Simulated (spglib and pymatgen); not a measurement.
## Sr$_{2}$SiO$_{4}$ in Pnma

Space group Pnma (No. 62); a = 7.0827 Å, b = 5.6129 Å, c = 9.8141 Å, α = 90.00°, β = 90.00°, γ = 90.00°

```json
[
 {"atom": "Sr", "site": "4c", "symmetry": ".m.", "x": "0.4977", "y": "0.2500", "z": "0.1965"},
 {"atom": "Sr", "site": "4c", "symmetry": ".m.", "x": "0.1552", "y": "0.2500", "z": "0.9247"},
 {"atom": "Si", "site": "4c", "symmetry": ".m.", "x": "0.2209", "y": "0.2500", "z": "0.5805"},
 {"atom": "O", "site": "8d", "symmetry": "1", "x": "0.2003", "y": "0.5124", "z": "0.1571"},
 {"atom": "O", "site": "4c", "symmetry": ".m.", "x": "0.3184", "y": "0.2500", "z": "0.4278"},
 {"atom": "O", "site": "4c", "symmetry": ".m.", "x": "0.0073", "y": "0.7500", "z": "0.4271"}
]
```

### Question
Generate every atomic position in the conventional cell.

### Answer
28 atoms, in fractional coordinates:

```
atom       x       y       z
----  ------  ------  ------
Sr    0.0023  0.7500  0.6965
Sr    0.4977  0.2500  0.1965
Sr    0.5023  0.7500  0.8035
Sr    0.9977  0.2500  0.3035
Sr    0.1552  0.2500  0.9247
Sr    0.3448  0.7500  0.4247
Sr    0.6552  0.2500  0.5753
Sr    0.8448  0.7500  0.0753
Si    0.2209  0.2500  0.5805
Si    0.2791  0.7500  0.0805
Si    0.7209  0.2500  0.9195
Si    0.7791  0.7500  0.4195
O     0.2003  0.5124  0.1571
O     0.2003  0.9876  0.1571
O     0.2997  0.0124  0.6571
O     0.2997  0.4876  0.6571
O     0.7003  0.5124  0.3429
O     0.7003  0.9876  0.3429
O     0.7997  0.0124  0.8429
O     0.7997  0.4876  0.8429
O     0.1816  0.7500  0.9278
O     0.3184  0.2500  0.4278
O     0.6816  0.7500  0.5722
O     0.8184  0.2500  0.0722
O     0.0073  0.7500  0.4271
O     0.4927  0.2500  0.9271
O     0.5073  0.7500  0.0729
O     0.9927  0.2500  0.5729
```

Coordinates from mp-17825 of the Materials Project (computed, not measured). Analysis: spglib and pymatgen, 0.01 Å.
